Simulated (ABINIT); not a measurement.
ABINIT 10.0.3, DFT, PBE, plane waves, JTH v2.0 PBE PAW: ZnO (from the phase in space group 216, mp-1986), 2 atoms. Basis and mesh were picked for this test and aren't claimed converged.

* **cell**: 3.22, 3.22, 3.22 Å; 60, 60, 60°
* **task**: scf
* **ecut**: 22 Ha
* **pawecutdg**: 44 Ha
* **nband**: 16
* **k mesh (ngkpt)**: 6×6×6
* **shiftk**: 0×0×0
* **nstep**: 100
* **tolvrs**: 1e-09
* **occopt**: 1
* **prtwf**: 0
* **prtden**: 0
* **paral_kgb**: 1
* **ranks over k-points and spins (np_spkpt)**: 2
* **ranks over bands (npband)**: 1
* **ranks over FFT planes (npfft)**: 1
* **bands a rank in one block (bandpp)**: 16
* **wfoptalg**: 114
* **nline**: 4 (default)
* **kptopt**: 1 (default)
* **k-points after symmetry**: 16
* **bands**: 16
* **symmetry operations**: 24

Settings of this run: diemac = 12, iscf = 12, dielng = 1.07748, iprcel = 0; 2 ranks.

```
iteration  deltaE (Ha)     residm      nres2
---------  -----------  ---------  ---------
1           -8.055E+01  2.296E-05  3.134E+01
2            3.095E-02  1.871E-06  2.737E+01
3            6.496E-03  5.354E-06  1.406E+01
4            4.729E-03  2.320E-06  1.134E+01
5            1.607E-03  2.734E-06  8.635E+00
6            4.151E-04  1.947E-06  7.611E+00
7            6.609E-04  2.459E-06  6.907E+00
8           -7.648E-04  1.722E-06  6.584E+00
9            5.552E-04  2.216E-06  6.430E+00
10          -1.219E-03  1.634E-06  6.379E+00
11           6.210E-04  2.201E-06  6.420E+00
12          -1.468E-03  1.628E-06  6.486E+00
13           7.143E-04  2.290E-06  6.613E+00
14          -1.652E-03  1.669E-06  6.737E+00
…                    …          …          …
51           5.026E-03  7.558E-06  1.997E+01
52          -9.491E-03  4.098E-06  2.064E+01
53           5.744E-03  8.256E-06  2.160E+01
54          -1.063E-02  4.337E-06  2.235E+01
55           6.540E-03  9.021E-06  2.342E+01
56          -1.191E-02  4.598E-06  2.424E+01
57           7.438E-03  9.865E-06  2.543E+01
58          -1.336E-02  4.876E-06  2.633E+01
…                    …          …          …
93           5.050E-01  4.245E-04  9.564E+02
94          -2.546E+00  7.428E-05  2.588E+03
95          -1.995E+00  4.214E-03  4.711E+03
96          -1.101E+01  4.227E-03  6.807E+03
97           4.961E+00  3.755E-03  6.883E+03
98          -6.210E+00  7.212E-03  6.953E+03
99           5.829E+00  9.622E-03  6.955E+03
100         -5.771E+00  4.547E-03  6.952E+03
```

It was not converged within nstep = 100 iterations.

Question: What should be changed so that self-consistency is reached?

Answer: Several could match; the one computed here: iscf = 14 (15 SCF iterations) or iscf = 13 (18 SCF iterations), all else kept. With more settings changed, the fewest of all runs of this system: iscf = 17 (default), npulayit = 7 (default), diemix = 0.7 (default) (10). Counts are of single runs.
